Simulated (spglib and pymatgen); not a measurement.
# Sr(ErSe2)2: one structure

Space group Pnma (No. 62); a = 12.5346 Å, b = 4.1050 Å, c = 14.8346 Å, α = β = γ = 90.00°

```tsv
atom	site	symmetry	x	y	z
Sr	4c	.m.	0.2406	0.7500	0.3348
Er	4c	.m.	0.0621	0.7500	0.1108
Er	4c	.m.	0.4174	0.2500	0.0982
Se	4c	.m.	0.2052	0.2500	0.1697
Se	4c	.m.	0.1282	0.2500	0.4702
Se	4c	.m.	0.0272	0.2500	0.7157
Se	4c	.m.	0.4104	0.2500	0.4234
```

Problem. Which lines does a powder of this crystal give with Co Kα radiation (λ = 1.79026 Å)?

Solution. Simulated powder pattern, Co Kα, λ = 1.79026 Å (kinematic, ideal powder, no thermal factors, no anomalous dispersion; the 30 strongest lines at most, above 1 %, up to 2θ = 90°):

| 2θ (°) | d (Å) | I/Imax (%) | hkl |
|---|---|---|---|
| 16.12 | 6.383 | 25 | (102) |
| 16.42 | 6.267 | 48 | (200) |
| 27.93 | 3.709 | 49 | (004) |
| 28.47 | 3.640 | 84 | (302) |
| 30.05 | 3.453 | 78 | (112) |
| 30.22 | 3.434 | 37 | (210) |
| 32.93 | 3.158 | 30 | (013) |
| 33.95 | 3.066 | 14 | (401) |
| 33.99 | 3.063 | 61 | (113) |
| 36.13 | 2.887 | 38 | (402) |
| 36.31 | 2.873 | 41 | (311) |
| 38.90 | 2.688 | 43 | (114) |
| 41.62 | 2.520 | 100 | (214)+(313) |
| 42.12 | 2.491 | 62 | (410) |
| 42.74 | 2.456 | 29 | (411) |
| 44.28 | 2.375 | 14 | (502) |
| 44.55 | 2.361 | 15 | (412)+(115) |
| 45.81 | 2.300 | 39 | (206) |
| 49.76 | 2.128 | 18 | (306) |
| 50.74 | 2.089 | 18 | (600) |
| 50.76 | 2.088 | 32 | (116) |
| 51.30 | 2.068 | 56 | (414) |
| 51.63 | 2.056 | 33 | (512) |
| 51.71 | 2.052 | 64 | (020) |
| 52.99 | 2.006 | 42 | (216) |
| 58.92 | 1.820 | 19 | (604) |
| 60.09 | 1.788 | 23 | (322) |
| 64.70 | 1.673 | 19 | (422)+(125) |
| 71.54 | 1.531 | 21 | (226) |
| 82.19 | 1.362 | 24 | (624)+(2 1 10) |

Structure: Materials Project mp-1193520, relaxed with DFT. Analysis: spglib and pymatgen, 0.01 Å.
